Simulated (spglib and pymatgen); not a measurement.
A powder of Dy5(Ge5Rh2)2 is tetragonal.

Simulated powder pattern, Cu Kα, λ = 1.54184 Å (kinematic, ideal powder, no thermal factors, no anomalous dispersion; the 18 strongest lines at most, above 1 %, up to 2θ = 90°):

| 2θ (°) | I/Imax (%) |
|---|---|
| 21.66 | 13 |
| 30.18 | 13 |
| 32.52 | 49 |
| 34.71 | 74 |
| 35.28 | 36 |
| 35.41 | 47 |
| 36.11 | 100 |
| 37.46 | 23 |
| 39.29 | 13 |
| 42.24 | 57 |
| 42.39 | 22 |
| 44.16 | 14 |
| 44.73 | 20 |
| 55.90 | 19 |
| 56.18 | 19 |
| 61.39 | 14 |
| 63.21 | 14 |
| 68.29 | 17 |

Q: Assign Miller indices and find the cell.

A: Centring P, a = 12.9716 Å, b = 12.9716 Å, c = 4.2787 Å, α = 90.00°, β = 90.00°, γ = 90.00°. Lines: 21.66° (310), 30.18° (311), 32.52° (321), 34.71° (401), 35.28° (510), 35.41° (411), 36.11° (331), 37.46° (421), 39.29° (440), 42.24° (002), 42.39° (610), 44.16° (620), 44.73° (540), 55.90° (721), 56.18° (512), 61.39° (612), 63.21° (542), 68.29° (841). The structure behind the pattern has space group P4/mbm (No. 127); the lines alone need not fix it.

The structure is the DFT-relaxed one (GGA, GGA+U or r2SCAN) of Materials Project entry mp-1202174. Analysis: spglib and pymatgen, 0.01 Å.
